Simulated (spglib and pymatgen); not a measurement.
Space group Pnma (No. 62); a = 6.648 Å, b = 12.758 Å, c = 6.764 Å, α = 90.00°, β = 90.00°, γ = 90.00°

```csv
atom,site,symmetry,x,y,z
Zr,8d,1,0.0098,0.0937,0.1730
V,4c,.m.,0.1644,0.2500,0.5096
V,8d,1,0.1600,0.6251,0.3359
Ge,4c,.m.,0.3079,0.2500,0.1405
Ge,8d,1,0.1777,0.0422,0.5452
Ge,4c,.m.,0.0350,0.2500,0.8735
```

Task: List the spots of the zero-order Laue zone for the beam along [210].

Result: one of each Friedel pair, out to 0.72 1/Å (kinematic intensities, thin crystal, no double diffraction; above 0.5 % of the strongest):

| hkl | g (1/Å) | d (Å) | I (%) |
|---|---|---|---|
| 1 -2 1 | 0.263 | 3.805 | 1.0 |
| 1 -2 -1 | 0.263 | 3.805 | 1.0 |
| 2 -4 0 | 0.435 | 2.301 | 58 |
| 2 -4 1 | 0.459 | 2.179 | 100 |
| 2 -4 -1 | 0.459 | 2.179 | 100 |
| 1 -2 3 | 0.494 | 2.025 | 5.0 |
| 1 -2 -3 | 0.494 | 2.025 | 5.0 |
| 004 | 0.591 | 1.691 | 38 |
| 2 -4 3 | 0.621 | 1.611 | 14 |
| 2 -4 -3 | 0.621 | 1.611 | 14 |
| 1 -2 4 | 0.630 | 1.587 | 16 |
| 1 -2 -4 | 0.630 | 1.587 | 16 |
| 3 -6 1 | 0.668 | 1.496 | 64 |
| 3 -6 -1 | 0.668 | 1.496 | 64 |
| 3 -6 2 | 0.716 | 1.397 | 2.7 |
| 3 -6 -2 | 0.716 | 1.397 | 2.7 |

Coordinates from mp-1202025 of the Materials Project (computed, not measured). (spglib and pymatgen; tolerance 0.01 Å.)
